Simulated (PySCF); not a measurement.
Gas-phase reaction: 2 Sb(CH3)3 + 3 C3H6 (propylene) = Sb2 + 3 CH3C(CH3)2CH3

Energies from PySCF, thermal terms from the rigid-rotor harmonic-oscillator model, ideal gas at 1 bar. † marks an energy on the PBE0/def2-TZVP geometry and frequencies; other levels use their own. CCSD(T) freezes the core. All species are closed-shell singlets. B3LYP is the form with VWN-RPA correlation. Sb: scalar-relativistic def2 core potential, no spin-orbit coupling. CCSD(T) isn't extrapolated to the basis-set limit.

```csv
level,"ΔH°(298 K), kJ"
B3LYP/def2-TZVP†,-286
CCSD(T)/def2-SVP†,-496
HF/def2-TZVP†,…
M06-2X/def2-TZVP†,…
PBE/def2-TZVP†,-318
PBE0/def2-SVP†,…
PBE0/def2-TZVP,-350
r2SCAN/def2-TZVP†,-340
LDA/def2-TZVP†,-438
ωB97M-V/def2-TZVP†,…
```

**Question.** What belongs in the gaps?

**Answer.** 
- HF/def2-TZVP†, ΔH°(298 K), kJ: -282
- M06-2X/def2-TZVP†, ΔH°(298 K), kJ: -316
- PBE0/def2-SVP†, ΔH°(298 K), kJ: -432
- ωB97M-V/def2-TZVP†, ΔH°(298 K), kJ: -326
